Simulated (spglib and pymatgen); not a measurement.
Space group Im-3 (No. 204); a = b = c = 8.542 Å, α = β = γ = 90.00°

```tsv
atom	site	symmetry	x	y	z
Pr	2a	m-3.	0.0000	0.0000	0.0000
As	24g	m..	0.0000	0.3499	0.1498
Ru	8c	.-3.	0.2500	0.2500	0.2500
```

Q: Which lines does a powder of this crystal give with Co Kα radiation (λ = 1.79026 Å)?

A: Simulated powder pattern, Co Kα, λ = 1.79026 Å (kinematic, ideal powder, no thermal factors, no anomalous dispersion; the 30 strongest lines at most, above 1 %, up to 2θ = 90°):

| 2θ (°) | I/Imax (%) | hkl |
|---|---|---|
| 17.05 | 1.1 | (110) |
| 24.20 | 6.5 | (200) |
| 34.48 | 33 | (220) |
| 38.71 | 100 | (301)+(310) |
| 42.57 | 2.7 | (222) |
| 46.17 | 45 | (312)+(321) |
| 49.57 | 5.0 | (400) |
| 52.80 | 1.4 | (330)+(411) |
| 55.89 | 31 | (420)+(402) |
| 58.88 | 1.8 | (332) |
| 61.78 | 43 | (422) |
| 64.60 | 38 | (431)+(501) |
| 70.06 | 2.5 | (512)+(521) |
| 72.71 | 1.5 | (440) |
| 75.33 | 5.8 | (530)+(433) |
| 77.92 | 3.5 | (600)+(442) |
| 80.48 | 2.2 | (523)+(532) |
| 83.03 | 14 | (602)+(620) |
| 85.56 | 2.8 | (514)+(541) |
| 88.08 | 4.8 | (622) |

Coordinates from mp-1179919 of the Materials Project (computed, not measured). Analysis: spglib and pymatgen, 0.01 Å.
